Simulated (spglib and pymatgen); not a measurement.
**Bi$_{2}$Ir$_{2}$O$_{7}$ structure problem**

Space group Fd-3m, origin choice 1 (No. 227); a = b = c = 10.345 Å, α = β = γ = 90.00°

```csv
atom,site,symmetry,x,y,z
Bi,16d,.-3m,0.6250,0.6250,0.6250
Ir,16c,.-3m,0.1250,0.1250,0.1250
O,48f,2.mm,0.0000,0.0000,0.2072
O,8b,-43m,0.5000,0.5000,0.5000
```

Q: Treat the ions as point charges Bi +3, Ir +4, O -2: what are the Madelung potentials and the lattice sum per formula unit?

A: Ewald energy -431.13 eV per Bi2Ir2O7 (-41598 kJ/mol). Potentials: Bi (16d) -30.79 V, Ir (16c) -43.87 V, O (48f) 23.49 V, O (8b) 22.33 V (zero of potential: the cell average). This is the point-charge term alone, without repulsion, polarisation or covalency.

Structure: Materials Project mp-558392, relaxed with DFT. (spglib and pymatgen; tolerance 0.01 Å.)
